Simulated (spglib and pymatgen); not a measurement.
Space group P2/m (No. 10); a = 9.622 Å, b = 4.061 Å, c = 12.568 Å, α = γ = 90.00°, β = 95.94°

| atom | site | symmetry | x | y | z |
|---|---|---|---|---|---|
| Sr | 1d | 2/m | 0.5000 | 0.0000 | 0.0000 |
| Sr | 1c | 2/m | 0.0000 | 0.0000 | 0.5000 |
| Sr | 2n | m | 0.2019 | 0.5000 | 0.7754 |
| Ga | 2n | m | 0.1954 | 0.5000 | 0.3237 |
| Ga | 2m | m | 0.4001 | 0.0000 | 0.5532 |
| Ga | 2n | m | 0.3924 | 0.5000 | 0.2198 |
| Ga | 2m | m | 0.1075 | 0.0000 | 0.0632 |
| As | 2m | m | 0.0520 | 0.0000 | 0.2572 |
| As | 2m | m | 0.5490 | 0.0000 | 0.2465 |
| As | 2n | m | 0.2442 | 0.5000 | 0.5235 |
| As | 2n | m | 0.2590 | 0.5000 | 0.0340 |

Question: Expand the sites to the full conventional cell.

Answer: 20 atoms, in fractional coordinates:

```json
[
 {"atom": "Sr", "x": "0.5000", "y": "0.0000", "z": "0.0000"},
 {"atom": "Sr", "x": "0.0000", "y": "0.0000", "z": "0.5000"},
 {"atom": "Sr", "x": "0.2019", "y": "0.5000", "z": "0.7754"},
 {"atom": "Sr", "x": "0.7981", "y": "0.5000", "z": "0.2246"},
 {"atom": "Ga", "x": "0.1954", "y": "0.5000", "z": "0.3237"},
 {"atom": "Ga", "x": "0.8046", "y": "0.5000", "z": "0.6763"},
 {"atom": "Ga", "x": "0.4001", "y": "0.0000", "z": "0.5532"},
 {"atom": "Ga", "x": "0.5999", "y": "0.0000", "z": "0.4468"},
 {"atom": "Ga", "x": "0.3924", "y": "0.5000", "z": "0.2198"},
 {"atom": "Ga", "x": "0.6076", "y": "0.5000", "z": "0.7802"},
 {"atom": "Ga", "x": "0.1075", "y": "0.0000", "z": "0.0632"},
 {"atom": "Ga", "x": "0.8925", "y": "0.0000", "z": "0.9368"},
 {"atom": "As", "x": "0.0520", "y": "0.0000", "z": "0.2572"},
 {"atom": "As", "x": "0.9480", "y": "0.0000", "z": "0.7428"},
 {"atom": "As", "x": "0.4510", "y": "0.0000", "z": "0.7535"},
 {"atom": "As", "x": "0.5490", "y": "0.0000", "z": "0.2465"},
 {"atom": "As", "x": "0.2442", "y": "0.5000", "z": "0.5235"},
 {"atom": "As", "x": "0.7558", "y": "0.5000", "z": "0.4765"},
 {"atom": "As", "x": "0.2590", "y": "0.5000", "z": "0.0340"},
 {"atom": "As", "x": "0.7410", "y": "0.5000", "z": "0.9660"}
]
```

Structure: Materials Project mp-972120, relaxed with DFT. Worked out with spglib and pymatgen to 0.01 Å.
